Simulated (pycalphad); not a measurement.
All values are pycalphad results on the COST 507 light-alloy database (1999) (1 atm), not direct measurements. No gas phase is included, though pure Mg would boil below 1377 °C. The database dates from 1999; later assessments differ in places, in temperatures and in the compounds included. The system is extrapolated from its subsystems; higher-order compounds may be missing. Kinetics are ignored, which matters at the lower temperatures.

Mg-1.13Al-2.78Cr (at.%): equilibrium cooling sequence

```
T (°C)        phases above        phases below
------  ------------------  ------------------
646.3         bcc + liquid  bcc + hcp + liquid
642.5   bcc + hcp + liquid           bcc + hcp
535.8            bcc + hcp   ALCR2 + bcc + hcp
```

Changes were sought between steps of 40 K, so a narrower field can be missed. At the top of the range, 1377 °C, the alloy is not yet fully liquid: it holds liquid + bcc.

Database names, with the compositions (at.%) that they take in these runs: ALCR2: Cr 67 Al 33.
